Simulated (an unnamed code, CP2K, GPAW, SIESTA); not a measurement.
## One structure in several programs: CdPbF₆ (P1, 8 atoms in the cell)

Band-structure calculation.

```yaml
crystal:
  lattice:
    - [2.64395, 1.52649, 5.11194]
    - [-2.64395, 1.52649, 5.11194]
    - [0.00000, -3.05297, 5.11194]
  atoms:
    - { symbol: Cd, position: [0.50875, 0.50116, 0.49611] }
    - { symbol: Pb, position: [0.00110, 0.99800, 0.00216] }
    - { symbol: F, position: [0.23730, 0.60887, 0.91307] }
    - { symbol: F, position: [0.75486, 0.39240, 0.08758] }
    - { symbol: F, position: [0.91460, 0.24163, 0.60508] }
    - { symbol: F, position: [0.07982, 0.75804, 0.40344] }
    - { symbol: F, position: [0.60308, 0.91667, 0.23472] }
    - { symbol: F, position: [0.40049, 0.08322, 0.75784] }
```

Shared settings, as the unnamed code writes them: kpoints.mp_grid.grid = 3 3 3; scf.occupations.method = fermi_dirac; scf.occupations.width = 0.0007 Ry. Potentials and cutoffs stand in the table.

```csv
code,model,gap along the path (eV),smallest direct gap (eV),cutoff
unnamed code,"LDA (PW92), PAW files made with PBE",2.26,2.26,30.9 Ry
GPAW,"LDA (Perdew-Wang 92), GPAW PAW datasets LDA (gpaw-data 1.0.1)",2.26,2.26,900 eV
CP2K,"LDA (Pade form), GPW, DZVP-MOLOPT-SR-GTH basis, GTH-PADE potentials (GTH_POTENTIALS)",2.22,2.23,grid 550 Ry
SIESTA,"LDA PW92, numerical atomic orbitals TZP, PseudoDojo LDA standard norm-conserving potentials (rewritten from UPF to PSML)",2.19,2.19,grid 400 Ry
```

On the unnamed code's run: spin-orbit coupling is off.

The spread over the programs that give each value: gap along the path within 0.07 eV; smallest direct gap within 0.07 eV.

CP2K and SIESTA use small atom-centred bases, whose incompleteness enters pressures, forces and empty levels differently from a plane-wave cutoff.

The starting cell comes from a database of computed structures (which also holds hypothetical and non-ambient phases and stackings), without a prior relaxation at this level. Its atoms were displaced at random from the sites of space group no. 148.

Left out of this page: Quantum ESPRESSO (not drawn, or without a comparable value).

Keys are those of the unnamed code.
